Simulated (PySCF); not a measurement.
disilanyl(trifluoro)silane (F3H5Si3), SMILES F[Si](F)(F)[SiH2][SiH3]. Heavy atoms are numbered as in [SiH3:1][SiH2:2][Si:3]([F:4])([F:5])[F:6]. Hydrogens are named by the atom that carries them.

Coordinates come from a PBE0-D3(BJ)/def2-SVP optimisation. Other conformers were not sampled.

Method: PySCF with PBE/pcSseg-1.

GIAO shieldings, no solvent; atoms alike by connectivity are averaged. δ = σ(ref) − σ: ²⁹Si against TMS (σ = 335.4 ppm); ¹⁹F against CFCl3 (σ = 133.6 ppm); ¹H against TMS (σ = 31.49 ppm), references at their B3LYP-D3(BJ)/def2-TZVP geometries, non-relativistic.

```json
[
 {"atoms": "Si3", "nucleus": "²⁹Si", "count": "1", "δ (ppm)": "(withheld)"},
 {"atoms": "Si1 (SiH3)", "nucleus": "²⁹Si", "count": "1", "δ (ppm)": "-110.8"},
 {"atoms": "Si2 (SiH2)", "nucleus": "²⁹Si", "count": "1", "δ (ppm)": "-129.3"},
 {"atoms": "F4", "nucleus": "¹⁹F", "count": "3", "δ (ppm)": "(withheld)"},
 {"atoms": "H on Si1", "nucleus": "¹H", "count": "3", "δ (ppm)": "(withheld)"},
 {"atoms": "H on Si2", "nucleus": "¹H", "count": "2", "δ (ppm)": "3.67"}
]
```

Task: Complete the blanks. (Estimate from the structure and the level; the computed values follow.)

Result: 
- Si3, δ (ppm): -34.6
- F4, δ (ppm): -135.2
- H on Si1, δ (ppm): 4.05
